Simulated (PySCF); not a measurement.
Precursor series W Cl-CH3. All species are isolated molecules in the gas phase. One relaxed conformer stands for each flexible species; it need not be the lowest.

The LUMO from two functionals at the same geometries (PBE-D3(BJ)/def2-SVP), both in PySCF: PBE-D3(BJ)/def2-TZVP and TPSSh-D3(BJ)/def2-TZVP. 

```csv
species,PBE-D3(BJ)/def2-TZVP (eV)
0 of 6 Cl replaced by CH3 ([W(Cl)6]),-5.74
1 of 6 Cl replaced by CH3,-5.47
2 of 6 Cl replaced by CH3 ([W(Cl)4(CH3)2]),-5.16
3 of 6 Cl replaced by CH3,-4.50
4 of 6 Cl replaced by CH3 ([W(Cl)2(CH3)4]),-4.49
5 of 6 Cl replaced by CH3 ([W(Cl)(CH3)5]),-3.67
6 of 6 Cl replaced by CH3,-2.89
```

Task: What does TPSSh-D3(BJ)/def2-TZVP give for each?

Result: 
- 0 of 6 Cl replaced by CH3 ([W(Cl)6]): -5.63
- 1 of 6 Cl replaced by CH3: -5.29
- 2 of 6 Cl replaced by CH3 ([W(Cl)4(CH3)2]): -4.90
- 3 of 6 Cl replaced by CH3: -4.18
- 4 of 6 Cl replaced by CH3 ([W(Cl)2(CH3)4]): -4.12
- 5 of 6 Cl replaced by CH3 ([W(Cl)(CH3)5]): -3.24
- 6 of 6 Cl replaced by CH3: -2.46
Over these rows, drawn at random from the members with no instability flagged (it was tested for open shells, ions and some series alone), PBE minus TPSSh-D3(BJ): mean -0.30 eV, from -0.44 eV to -0.11 eV.
